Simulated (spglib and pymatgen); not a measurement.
```yaml
crystal:
  lattice:
    - [-3.93787, 8.21138, 2.50030]
    - [3.93787, -8.21138, 2.50030]
    - [3.93787, 8.21138, -2.50030]
  atoms:
    - { symbol: Nb, position: [0.64398, 0.88525, 0.52923] }
    - { symbol: Nb, position: [0.35602, 0.11475, 0.47077] }
    - { symbol: Nb, position: [0.85602, 0.38525, 0.24127] }
    - { symbol: Nb, position: [0.14398, 0.61475, 0.75873] }
    - { symbol: Nb, position: [0.93588, 0.75487, 0.69075] }
    - { symbol: Nb, position: [0.06412, 0.24513, 0.30925] }
    - { symbol: Nb, position: [0.56412, 0.25487, 0.81899] }
    - { symbol: Nb, position: [0.43588, 0.74513, 0.18101] }
    - { symbol: V, position: [0.55878, 0.75000, 0.80878] }
    - { symbol: V, position: [0.44122, 0.25000, 0.19122] }
    - { symbol: V, position: [0.94122, 0.75000, 0.19122] }
    - { symbol: V, position: [0.05878, 0.25000, 0.80878] }
    - { symbol: Si, position: [0.78257, 0.70528, 0.48785] }
    - { symbol: Si, position: [0.21743, 0.29472, 0.51215] }
    - { symbol: Si, position: [0.71743, 0.20528, 0.92271] }
    - { symbol: Si, position: [0.28257, 0.79472, 0.07729] }
    - { symbol: Si, position: [0.56720, 0.58295, 0.15015] }
    - { symbol: Si, position: [0.43280, 0.41705, 0.84985] }
    - { symbol: Si, position: [0.93280, 0.08295, 0.01575] }
    - { symbol: Si, position: [0.06720, 0.91705, 0.98425] }
    - { symbol: Si, position: [0.25000, 0.75000, 0.50000] }
    - { symbol: Si, position: [0.75000, 0.25000, 0.50000] }
```

Problem. Compute the reciprocal basis b1, b2, b3 (a_i·b_j = 2π δ_ij).

Solution. rows in 1/Å:
```
0.0000  0.3826  1.2565
0.7978  0.0000  1.2565
0.7978  0.3826  0.0000
```

Zone volume 0.7670 Å⁻³.

Problem. Reduce the Γ-centred 6×6×6 Monkhorst–Pack mesh by symmetry and time reversal: how many points are left?

Solution. 46 of 216.

Problem. Which high-symmetry points and path would a band plot use?

Solution. Several could match; the one computed here: the path of Hinuma et al. (seekpath, lattice type oI3): Γ–X, X–F_0, Σ_0–Γ, Γ–Λ_0, G_0–X, Γ–R, R–W, W–S, S–Γ, Γ–T, T–W.

```json
[
 {"point": "Γ", "k1": "0.0000", "k2": "0.0000", "k3": "0.0000"},
 {"point": "X", "k1": "0.5000", "k2": "-0.5000", "k3": "0.5000"},
 {"point": "F_0", "k1": "0.3075", "k2": "-0.3075", "k3": "0.6925"},
 {"point": "Σ_0", "k1": "-0.3075", "k2": "0.3075", "k3": "0.3075"},
 {"point": "Λ_0", "k1": "0.2732", "k2": "0.2732", "k3": "-0.2732"},
 {"point": "G_0", "k1": "0.7268", "k2": "-0.2732", "k3": "0.2732"},
 {"point": "R", "k1": "0.0000", "k2": "0.5000", "k3": "0.0000"},
 {"point": "W", "k1": "0.2500", "k2": "0.2500", "k3": "0.2500"},
 {"point": "S", "k1": "0.5000", "k2": "0.0000", "k3": "0.0000"},
 {"point": "T", "k1": "0.0000", "k2": "0.0000", "k3": "0.5000"}
]
```

Coordinates from mp-1191280 of the Materials Project (computed, not measured). (spglib and pymatgen; tolerance 0.01 Å.)
